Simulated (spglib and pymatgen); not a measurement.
Simulated powder pattern, Co Kα, λ = 1.79026 Å (kinematic, ideal powder, no thermal factors, no anomalous dispersion; the 14 strongest lines at most, above 1 %, up to 2θ = 90°):

| 2θ (°) | I/Imax (%) |
|---|---|
| 28.84 | 100 |
| 33.42 | 24 |
| 47.99 | 63 |
| 56.96 | 46 |
| 59.74 | 7.1 |
| 70.22 | 9.8 |
| 77.62 | 19 |
| 80.03 | 10 |
| 89.56 | 21 |

### Question
Pick the candidate that matches the pattern.
A. BaF2, Fm-3m (No. 225), a = b = c = 6.2257 Å, α = β = γ = 90.00°
B. CdF2, Fm-3m (No. 225), a = b = c = 5.4010 Å, α = β = γ = 90.00°
C. PbF2, Fm-3m (No. 225), a = b = c = 5.9159 Å, α = β = γ = 90.00°
D. BaF3, I4/mmm (No. 139), a = b = 4.2448 Å, c = 6.8385 Å, α = β = γ = 90.00°

### Answer
A, BaF2, Fm-3m (No. 225), a = b = c = 6.2257 Å, α = β = γ = 90.00°

Other candidates: CdF2, DFT-relaxed, Materials Project mp-241; BaF3, DFT-relaxed, Materials Project mp-1183303; PbF2, DFT-relaxed, Materials Project mp-315.

Structure: Materials Project mp-1029, relaxed with DFT. (spglib and pymatgen; tolerance 0.01 Å.)
